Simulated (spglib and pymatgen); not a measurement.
Here is the system:

```
CELL_PARAMETERS angstrom
     11.77071     0.00000     0.00000
      0.00000     4.32199     0.00000
      0.00000     0.00000    14.98041
ATOMIC_POSITIONS crystal
  Ba 0.28933 0.25000 0.82247
  Ba 0.71067 0.75000 0.17753
  Ba 0.21067 0.75000 0.32247
  Ba 0.78933 0.25000 0.67753
  Yb 0.97254 0.25000 0.87827
  Yb 0.02746 0.75000 0.12173
  Yb 0.52746 0.75000 0.37827
  Yb 0.47254 0.25000 0.62173
  Yb 0.85932 0.25000 0.38933
  Yb 0.14068 0.75000 0.61067
  Yb 0.64068 0.75000 0.88933
  Yb 0.35932 0.25000 0.11067
  S  0.65071 0.25000 0.32434
  S  0.34929 0.75000 0.67566
  S  0.84929 0.75000 0.82434
  S  0.15071 0.25000 0.17566
  S  0.70196 0.25000 0.01666
  S  0.29804 0.75000 0.98334
  S  0.79804 0.75000 0.51666
  S  0.20196 0.25000 0.48334
  S  0.05868 0.25000 0.70128
  S  0.94132 0.75000 0.29872
  S  0.44132 0.75000 0.20128
  S  0.55868 0.25000 0.79872
  S  0.87271 0.25000 0.06208
  S  0.12729 0.75000 0.93792
  S  0.62729 0.75000 0.56208
  S  0.37271 0.25000 0.43792
```

What is the symmetry of this crystal? Give space group, standard cell and sites.

Orthorhombic, point group mmm, Pearson symbol oP28; the primitive cell holds 28 atoms. Sites, in one of the equivalent choices of origin:

Space group Pnma (No. 62); a = 11.7707 Å, b = 4.3220 Å, c = 14.9804 Å, α = 90.00°, β = 90.00°, γ = 90.00°

```csv
atom,site,symmetry,x,y,z
Ba,4c,.m.,0.2107,0.7500,0.3225
Yb,4c,.m.,0.0275,0.7500,0.1217
Yb,4c,.m.,0.3593,0.2500,0.1107
S,4c,.m.,0.1507,0.2500,0.1757
S,4c,.m.,0.2020,0.2500,0.4833
S,4c,.m.,0.0587,0.2500,0.7013
S,4c,.m.,0.3727,0.2500,0.4379
```

Coordinates from mp-1194322 of the Materials Project (computed, not measured). By spglib and pymatgen, symprec 0.01 Å.
